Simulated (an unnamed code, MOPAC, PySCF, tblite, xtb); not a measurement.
Scan of H₂Br, doublet: collinear H-Br-H surface. Scanned: H-Br distance and Br-H distance.

GFN2-xTB, 300 K electronic temperature (tblite); UHF/def2-SVP (PySCF); FCI/cc-pVDZ = full CI/cc-pVDZ, cores with 3d frozen run with the unnamed code; UHF/cc-pVDZ (unnamed code); MP2/cc-pVDZ = unnamed code with MP2 on UHF/cc-pVDZ, cores with 3d frozen; CCSD/cc-pVDZ = CCSD on UHF/cc-pVDZ, cores with 3d frozen (unnamed code); CCSD(T)/cc-pVDZ = CCSD(T) on UHF/cc-pVDZ, cores with 3d frozen run with the unnamed code; CASSCF(9,6)/cc-pVDZ (unnamed code); MRCISD+Q/cc-pVDZ = unnamed code with FIC MRCISD+Q on CASSCF(9,6)/cc-pVDZ, cores with 3d frozen; NEVPT2/cc-pVDZ = SC NEVPT2 on CASSCF(9,6)/cc-pVDZ, cores with 3d frozen in the unnamed code; NEVPT4(SD)/cc-pVDZ = FIC NEVPT4(SD) on CASSCF(9,6)/cc-pVDZ, cores with 3d frozen run with the unnamed code; CCSDT/cc-pVDZ = CCSDT on UHF/cc-pVDZ, cores with 3d frozen in the unnamed code; CCSDT(Q)/cc-pVDZ = CCSDT(Q) on UHF/cc-pVDZ, cores with 3d frozen in the unnamed code; UKS-CAM-B3LYP/cc-pVDZ = unrestricted CAM-B3LYP/cc-pVDZ (unnamed code); UKS-PBE/cc-pVDZ = unrestricted PBE/cc-pVDZ (unnamed code); PM3, unrestricted, heats of formation (MOPAC); PM7, unrestricted, heats of formation (MOPAC); GFN1-xTB (xtb); UKS-B3LYP/6-31G* = unrestricted B3LYP/6-31G*, spherical d (PySCF); UKS-B3LYP/LANL2DZ = unrestricted B3LYP/LANL2DZ, with its core potentials past Ne (PySCF); UKS-BP86/6-31G* = unrestricted BP86/6-31G*, spherical d in PySCF; UKS-B3LYP/3-21G = PySCF with unrestricted B3LYP/3-21G.

Energies in kcal/mol at chosen points (x: H-Br distance (Å); y: Br-H distance (Å)), relative to x = 1.42, y = 2.98:

```tsv
method	(1.20, 4.09)	(1.55, 1.53)	(1.30, 2.67)	(4.09, 4.09)	(1.20, 3.40)	(2.16, 2.34)	(1.42, 1.20)
GFN2-xTB	16.9	16.8	3.2	—	16.6	31.8	64.5
UHF	20.0	27.2	6.1	64.0	20.2	50.0	79.8
FCI/cc-pVDZ	22.8	18.0	7.2	86.0	22.9	51.0	73.4
UHF/cc-pVDZ	20.9	27.9	6.5	63.5	21.1	49.5	83.3
MP2/cc-pVDZ	22.1	21.6	6.8	84.4	22.2	61.6	75.4
CCSD/cc-pVDZ	22.6	18.7	7.1	85.2	22.7	53.2	73.9
CCSD(T)/cc-pVDZ	22.7	18.1	7.2	85.9	22.8	52.0	73.5
CASSCF(9,6)/cc-pVDZ	23.7	26.5	8.2	77.0	23.9	47.4	86.0
MRCISD+Q/cc-pVDZ	22.8	18.4	7.2	85.7	22.9	51.2	73.9
NEVPT2/cc-pVDZ	22.8	19.4	7.4	85.2	23.0	50.7	75.6
NEVPT4(SD)/cc-pVDZ	22.8	18.4	7.3	85.8	22.9	51.1	73.9
CCSDT/cc-pVDZ	22.7	18.0	7.2	85.9	22.9	51.1	73.4
CCSDT(Q)/cc-pVDZ	22.8	18.0	7.2	86.0	22.9	51.1	73.4
UKS-CAM-B3LYP/cc-pVDZ	23.3	12.7	6.7	89.9	23.2	49.4	67.9
UKS-PBE/cc-pVDZ	24.6	9.0	7.6	90.8	24.6	44.1	65.7
PM3	12.3	0.5	3.8	73.4	12.3	47.5	33.3
PM7	24.8	16.5	8.9	79.4	24.9	52.6	63.8
GFN1-xTB	26.2	-11.3	5.0	—	26.0	43.1	37.2
UKS-B3LYP/6-31G*	24.5	11.9	7.4	88.5	24.4	44.7	67.5
UKS-B3LYP/LANL2DZ	27.7	13.6	9.1	79.5	27.6	35.7	76.7
UKS-BP86/6-31G*	25.5	8.2	7.7	91.9	25.5	40.9	64.8
UKS-B3LYP/3-21G	23.9	13.3	7.4	81.8	23.7	36.7	70.1
```

A dash means that the run gave no value there, or that the column was ended at a point which the program doubted or which failed a test of continuity chosen for this set; such a test can also cut sound points.
